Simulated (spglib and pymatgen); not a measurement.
## NaMnF$_{3}$: a form to analyse

```cif
data_F12Mn4Na4
_chemical_formula_sum 'Na4 Mn4 F12'
_space_group_name_H-M_alt 'Pnma'
_space_group_IT_number 62
_space_group_name_Hall '-P 2ac 2n'
_cell_length_a 5.72834
_cell_length_b 7.94483
_cell_length_c 5.48554
_cell_angle_alpha 90.000
_cell_angle_beta 90.000
_cell_angle_gamma 90.000
loop_
_atom_site_label
_atom_site_type_symbol
_atom_site_symmetry_multiplicity
_atom_site_Wyckoff_symbol
_atom_site_fract_x
_atom_site_fract_y
_atom_site_fract_z
_atom_site_occupancy
Na1 Na 4 c 0.43810 0.25000 0.01740 1
Mn1 Mn 4 a 0.00000 0.00000 0.00000 1
F1 F 4 c 0.05699 0.25000 0.87502 1
F2 F 8 d 0.19409 0.06613 0.31081 1
```

Q: Treat the ions as point charges Na +1, Mn +2, F -1: what are the Madelung potentials and the lattice sum per formula unit?

A: Ewald energy -43.61 eV per NaMnF3 (-4208 kJ/mol). Potentials: Na (4c) -11.18 V, Mn (4a) -20.70 V, F (4c) 11.56 V, F (8d) 11.55 V (zero of potential: the cell average). This is the point-charge term alone, without repulsion, polarisation or covalency.

Coordinates from mp-560242 of the Materials Project (computed, not measured). (spglib and pymatgen; tolerance 0.01 Å.)
